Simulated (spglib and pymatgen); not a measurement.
## HfTi3 structure problem

A powder of HfTi₃ is hexagonal.

Simulated powder pattern, Cu Kα, λ = 1.54184 Å (kinematic, ideal powder, no thermal factors, no anomalous dispersion; the 18 strongest lines at most, above 1 %, up to 2θ = 90°):

```json
[
 {"2θ (°)": "17.00", "I/Imax (%)": "17"},
 {"2θ (°)": "25.43", "I/Imax (%)": "54"},
 {"2θ (°)": "29.66", "I/Imax (%)": "24"},
 {"2θ (°)": "34.38", "I/Imax (%)": "24"},
 {"2θ (°)": "38.09", "I/Imax (%)": "25"},
 {"2θ (°)": "39.46", "I/Imax (%)": "100"},
 {"2θ (°)": "49.00", "I/Imax (%)": "13"},
 {"2θ (°)": "50.13", "I/Imax (%)": "17"},
 {"2θ (°)": "52.24", "I/Imax (%)": "14"},
 {"2θ (°)": "52.63", "I/Imax (%)": "5.3"},
 {"2θ (°)": "61.49", "I/Imax (%)": "5.4"},
 {"2θ (°)": "61.58", "I/Imax (%)": "17"},
 {"2θ (°)": "66.79", "I/Imax (%)": "5.4"},
 {"2θ (°)": "67.72", "I/Imax (%)": "8.4"},
 {"2θ (°)": "69.74", "I/Imax (%)": "18"},
 {"2θ (°)": "74.75", "I/Imax (%)": "19"},
 {"2θ (°)": "75.64", "I/Imax (%)": "14"},
 {"2θ (°)": "83.28", "I/Imax (%)": "5.5"}
]
```

Task: Index the lines and give the lattice centring and cell parameters.

Result: Centring P, a = 6.024 Å, b = 6.024 Å, c = 4.725 Å, α = 90.00°, β = 90.00°, γ = 120.00°. Lines: 17.00° (1 0 -1 0), 25.43° (1 0 -1 1), 29.66° (1 1 -2 0), 34.38° (2 0 -2 0), 38.09° (0002), 39.46° (2 0 -2 1), 49.00° (1 1 -2 2), 50.13° (2 1 -3 1), 52.24° (2 0 -2 2), 52.63° (3 0 -3 0), 61.49° (1 0 -1 3), 61.58° (2 2 -4 0), 66.79° (3 0 -3 2), 67.72° (3 1 -4 1), 69.74° (2 0 -2 3), 74.75° (2 2 -4 2), 75.64° (4 0 -4 1), 83.28° (3 2 -5 1). The structure behind the pattern has space group P6₃/mmc (No. 194); the lines alone need not fix it.

The structure is the DFT-relaxed one (GGA, GGA+U or r2SCAN) of Materials Project entry mp-1184672. Analysis: spglib and pymatgen, 0.01 Å.
